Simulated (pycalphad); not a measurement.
An equivalent pycalphad script:

```python
from pycalphad import Database, equilibrium, calculate, variables as v
import numpy as np
db = Database('COST507.tdb')
comps = ['W', 'TI', 'VA']
phases = ['BCC_A2', 'HCP_A3', 'LIQUID']
eq = equilibrium(db, comps, phases, {v.X('TI'): 0.008, v.T: np.arange(3850, 499, -75), v.P: 101325, v.N: 1}, output=['HM', 'SM'])
```

Source of the numbers: pycalphad with the COST 507 light-alloy database (1999); pressure 1 atm. No gas phase is included, though pure Ti would boil below 3577 °C. The database dates from 1999; later assessments differ in places, in temperatures and in the compounds included. Phase fractions are per mole of atoms. Kinetics are ignored, which matters at the lower temperatures.

Results at three of the temperatures:

```
T = 3625.00 K, P = 101325 Pa, N = 1 mol of atoms
G = -276839 J/mol, H = 113156 J/mol, S = 107.58 J/(mol K)  (SER reference)
chemical potentials (J/mol): W -275944, Ti -387805
phase             fraction       x(W)      x(Ti)
BCC_A2              1.0000     0.9920     0.0080
```

```
T = 3250.00 K, P = 101325 Pa, N = 1 mol of atoms
G = -237496 J/mol, H = 94880 J/mol, S = 102.27 J/(mol K)  (SER reference)
chemical potentials (J/mol): W -236704, Ti -335757
phase             fraction       x(W)      x(Ti)
BCC_A2              1.0000     0.9920     0.0080
```

```
T = 1525.00 K, P = 101325 Pa, N = 1 mol of atoms
G = -82648 J/mol, H = 33078 J/mol, S = 75.89 J/(mol K)  (SER reference)
chemical potentials (J/mol): W -82301, Ti -125677
phase             fraction       x(W)      x(Ti)
BCC_A2              1.0000     0.9920     0.0080
```

Changes of the phase set, refined by bisection:

| T (°C) | phases above | phases below |
|---|---|---|
| 3409.2 | LIQUID | BCC_A2 + LIQUID |
| 3375.6 | BCC_A2 + LIQUID | BCC_A2 |

BCC_A2 is bcc.
